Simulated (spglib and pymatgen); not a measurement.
Space group Pmma (No. 51); a = 4.579 Å, b = 2.831 Å, c = 4.917 Å, α = 90.00°, β = 90.00°, γ = 90.00°

```
atom  site  symmetry       x       y       z
----  ----  --------  ------  ------  ------
Nb      2e       mm2  0.7500  0.0000  0.2004
Rh      2f       mm2  0.2500  0.5000  0.3115
```

**Question.** Compute the powder pattern for Fe Kα radiation (λ = 1.93735 Å).

**Answer.** Simulated powder pattern, Fe Kα, λ = 1.93735 Å (kinematic, ideal powder, no thermal factors, no anomalous dispersion; the 30 strongest lines at most, above 1 %, up to 2θ = 90°):

```
2θ (°)  d (Å)  I/Imax (%)    hkl
------  -----  ----------  -----
46.41   2.459          25  (002)
46.51   2.454         9.9  (011)
50.06   2.289          34  (200)
53.13   2.166          24  (102)
53.22   2.163         100  (111)
70.64   1.676          14  (202)
70.72   1.674         5.8  (211)
86.14   1.419          11  (013)
86.36   1.416         7.6  (020)
```

The structure is the DFT-relaxed one (GGA, GGA+U or r2SCAN) of Materials Project entry mp-11515. Analysis: spglib and pymatgen, 0.01 Å.
